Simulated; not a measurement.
Dissociation curve of V(O)(OEt)3, SMILES [O](CC)[V]([O]CC)(=[O])[O]CC (C6H15O4V). The V1–O19 bond (V1 also carries O, O, O; O19 carries C) is varied alone, starting from the PBE0/def2-SVP optimised geometry.

Computed with: RKS-PBE0 = unnamed code with restricted PBE0/def2-SVP; UKS-PBE0 = unrestricted PBE0/def2-SVP run with an electronic-structure code.

Energies relative to the lowest point of each curve near equilibrium, in kcal/mol:

| R / Å | RKS-PBE0 |
|---|---|
| 1.44 | 55.3 |
| 1.63 | 5.5 |
| 1.71 | 0.5 |
| 1.75 | 0.0 |
| 1.80 | 0.9 |
| 2.11 | 24.0 |
| 2.33 | 45.1 |
| 2.89 | 88.1 |
| 3.22 | 104.5 |
| 3.62 | 118.1 |
| 4.33 | 131.9 |
| 5.03 | 138.2 |

Problem. Predict the corresponding UKS-PBE0 column.

Solution. 1.44: 55.3; 1.63: 5.5; 1.71: 0.5; 1.75: 0.0; 1.80: 0.9; 2.11: 24.0; 2.33: 45.1; 2.89: 77.6; 3.22: 84.5; 3.62: 88.3; 4.33: 90.6; 5.03: 91.4 (kcal/mol).

The restricted form behind RKS-PBE0 keeps the bonding electrons paired and can't separate into open-shell fragments. The unrestricted determinant behind UKS-PBE0 is spin-contaminated at 2.54 to 5.03 Å (<S²> up to 1.0, against 0.00 for a pure singlet).
